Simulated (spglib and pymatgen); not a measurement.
```cif
data_H12Cl4Mn2N4
_chemical_formula_sum 'Mn2 H12 N4 Cl4'
_space_group_name_H-M_alt 'C2'
_space_group_IT_number 5
_space_group_name_Hall 'C 2y'
_cell_length_a 8.27341
_cell_length_b 8.30725
_cell_length_c 3.82911
_cell_angle_alpha 90.000
_cell_angle_beta 91.858
_cell_angle_gamma 90.000
loop_
_atom_site_label
_atom_site_type_symbol
_atom_site_symmetry_multiplicity
_atom_site_Wyckoff_symbol
_atom_site_fract_x
_atom_site_fract_y
_atom_site_fract_z
_atom_site_occupancy
Mn1 Mn 2 a 0.00000 0.00084 0.00000 1
H1 H 4 c 0.19875 0.40179 0.79793 1
H2 H 4 c 0.17975 0.46553 0.19710 1
H3 H 4 c 0.31975 0.09503 0.12604 1
N1 N 4 c 0.26562 0.99168 0.03259 1
Cl1 Cl 2 b 0.50000 0.71699 0.50000 1
Cl2 Cl 2 b 0.50000 0.28414 0.50000 1
```

Q: List the strongest reflections for Co Kα radiation (λ = 1.79026 Å).

A: Simulated powder pattern, Co Kα, λ = 1.79026 Å (kinematic, ideal powder, no thermal factors, no anomalous dispersion; the 30 strongest lines at most, above 1 %, up to 2θ = 90°):

| 2θ (°) | I/Imax (%) | hkl |
|---|---|---|
| 17.57 | 100 | (110) |
| 25.01 | 44 | (200) |
| 32.09 | 10 | (-1 1 1) |
| 32.79 | 4.2 | (111) |
| 35.57 | 7.0 | (220) |
| 36.54 | 4.5 | (-2 0 1) |
| 37.09 | 83 | (021) |
| 40.02 | 22 | (310) |
| 44.72 | 18 | (-2 2 1) |
| 45.78 | 17 | (221) |
| 48.22 | 3.5 | (-3 1 1) |
| 48.59 | 15 | (-1 3 1) |
| 49.09 | 14 | (131) |
| 49.72 | 5.1 | (311) |
| 51.06 | 11 | (040) |
| 51.32 | 15 | (400) |
| 55.78 | 11 | (002) |
| 57.68 | 6.2 | (240) |
| 58.52 | 6.0 | (-1 1 2) |
| 61.20 | 4.2 | (-2 0 2) |
| 61.28 | 7.8 | (-3 3 1) |
| 62.56 | 8.4 | (331) |
| 62.90 | 4.3 | (202) |
| 64.16 | 13 | (-4 2 1) |
| 65.82 | 12 | (421) |
| 66.67 | 7.9 | (150) |
| 75.32 | 6.1 | (440) |
| 77.66 | 4.2 | (-4 0 2) |
| 77.96 | 5.3 | (350) |
| 79.00 | 5.3 | (042) |

The structure is the DFT-relaxed one (GGA, GGA+U or r2SCAN) of Materials Project entry mp-1221677. (spglib and pymatgen; tolerance 0.01 Å.)
